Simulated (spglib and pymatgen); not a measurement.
# GeF$_{2}$ structure problem

Space group P2₁2₁2₁ (No. 19); a = 4.692 Å, b = 5.002 Å, c = 8.070 Å, α = β = γ = 90.00°

```tsv
atom	site	symmetry	x	y	z
Ge	4a	1	0.2420	0.0121	0.1242
F	4a	1	0.1003	0.2530	0.2819
F	4a	1	0.4648	0.3833	0.0283
```

Q: Compute the powder pattern for Ag Kα radiation (λ = 0.560885 Å).

A: Simulated powder pattern, Ag Kα, λ = 0.560885 Å (kinematic, ideal powder, no thermal factors, no anomalous dispersion; the 30 strongest lines at most, above 1 %, up to 2θ = 30°):

```
2θ (°)  I/Imax (%)          hkl
------  ----------  -----------
7.56           6.2        (011)
7.93           7.3        (101)
9.40           100        (110)
10.21           18        (111)
10.25           78        (012)
10.52           77        (102)
12.88           14        (020)
13.73          9.9        (200)
15.98          5.8        (004)
16.66           58        (122)
17.16           54        (212)
18.57           39        (114)
18.87           19        (220)
20.56           14        (130)
20.58           17        (024)
20.97           13        (032)
21.13           18        (204)
21.66           14        (310)
22.18           11        (302)
24.82           15  (224)+(313)
24.94          9.5        (016)
25.05          8.5        (106)
25.15           13        (232)
25.73           11        (322)
26.15           12        (134)
27.03          9.8        (314)
28.04          8.1        (142)
28.27          7.7        (126)
28.58          7.4        (216)
29.57          7.8        (412)
```

Coordinates from mp-7595 of the Materials Project (computed, not measured). Analysis: spglib and pymatgen, 0.01 Å.
